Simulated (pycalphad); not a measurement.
CALPHAD calculation (pycalphad, COST 507 light-alloy database (1999)), 1 atm. These are 1990s assessments: newer ones move some temperatures and phases.

Molar enthalpy of Al-0.8772Sn-7.454Zn (wt.%) in equilibrium (SER reference):

| T (°C) | H (kJ/mol) | phases |
|---|---|---|
| 827 | 34.39 | liquid |
| 787 | 33.12 | liquid |
| 747 | 31.85 | liquid |
| 707 | 30.58 | liquid |
| 667 | 29.31 | liquid |
| 647 | 28.68 | liquid |
| 627 | 18.82 | fcc + liquid |
| 587 | 16.32 | fcc + liquid |
| 547 | 14.98 | fcc + liquid |
| 507 | 13.72 | fcc + liquid |
| 467 | 12.50 | fcc + liquid |
| 427 | 11.31 | fcc + liquid |
| 387 | 10.14 | fcc + liquid |
| 347 | 8.98 | fcc + liquid |
| 307 | 7.85 | fcc + liquid |
| 267 | 6.74 | fcc + liquid |
| 227 | 5.65 | fcc + liquid |
| 207 | 5.10 | fcc + bct (Sn) |
| 187 | 4.56 | fcc + bct (Sn) |
| 147 | 3.51 | fcc + bct (Sn) |
| 107 | 2.31 | fcc + hcp (Zn) + bct (Sn) |

Cooling from 647 °C to 207 °C, across the freezing range, releases 23.6 kJ/mol, or 830 J/g. The slope is 32 J/(mol K) in the liquid and 27 J/(mol K) just below the solidus, where it includes any heat of precipitation. Liquidus 646 °C, solidus 209 °C. Changes were sought between steps of 20 K, so a narrower field can be missed.
